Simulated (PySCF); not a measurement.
BeF, SMILES [Be+][F], charge +1.

Geometry: PBE-D3(BJ)/def2-TZVPD. The multiplicity is an assumed one; other spin states were not compared.

Method: PBE-D3(BJ)/def2-TZVPD in PySCF.

Frequencies are harmonic and unscaled.

Estimate the vibrational spectrum. (An estimate is asked for; the answer gives what the named calculation found.)


| mode | ν (cm⁻¹) | IR (km/mol) | moving atoms (share of kinetic energy) |
|---|---|---|---|
| 1 | 1381 | 224.0 | Be 68 %, F 32 % |
